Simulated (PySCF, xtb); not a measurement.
BHN, SMILES [B]=N (connectivity only; charge and spin as stated), charge +1, multiplicity 1.

Harmonic wavenumbers (cm⁻¹) from xtb with GFN2-xTB at its own minimum, in rising order: 492, 492, 2154, 3237.

Question: What does PBE-D3(BJ)/def2-TZVPD in PySCF give at its own minimum? (An estimate is asked for; the answer gives what the named calculation found.)

Answer: 251, 251, 2014, 3568. Paired by order, the mean absolute difference is 239 cm⁻¹ and the zero-point energies are 9.1 and 8.7 kcal/mol.
